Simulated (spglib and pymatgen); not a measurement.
# Sm$_{3}$(CoGe$_{2}$)$_{2}$: one structure

This cell was written in a non-standard basis with a shifted origin.

```yaml
crystal:
  lattice:
    - [-2.49848, -4.14429, 7.71620]
    - [2.98573, -2.07214, 7.71620]
    - [-7.98270, -2.07214, 7.71620]
  atoms:
    - { symbol: Co, position: [0.59030, 0.73779, 0.62405] }
    - { symbol: Co, position: [0.84538, 0.87605, 0.97563] }
    - { symbol: Ge, position: [0.82071, 0.31045, 0.59057] }
    - { symbol: Ge, position: [0.29957, 0.01454, 0.92876] }
    - { symbol: Ge, position: [0.61497, 0.30339, 0.00911] }
    - { symbol: Ge, position: [0.13611, 0.59930, 0.67092] }
    - { symbol: Sm, position: [0.21784, 0.80692, 0.29984] }
    - { symbol: Sm, position: [0.52732, 0.11667, 0.37113] }
    - { symbol: Sm, position: [0.90836, 0.49717, 0.22855] }
```

Task: Reduce this cell to its standard setting and name the space group.

Result: Monoclinic, point group 2/m, Pearson symbol mS18; the primitive cell holds 9 atoms. Sites, in one of the equivalent choices of origin:

Space group C2/m (No. 12); a = 10.9684 Å, b = 4.1443 Å, c = 8.1106 Å, α = 90.00°, β = 107.94°, γ = 90.00°

```csv
atom,site,symmetry,x,y,z
Sm,4i,m,0.3808,0.0000,0.3095
Sm,2a,2/m,0.0000,0.0000,0.0000
Co,4i,m,0.3033,0.0000,0.6275
Ge,4i,m,0.2107,0.5000,0.0817
Ge,4i,m,0.1064,0.0000,0.3971
```

Coordinates from mp-567997 of the Materials Project (computed, not measured). By spglib and pymatgen, symprec 0.01 Å.
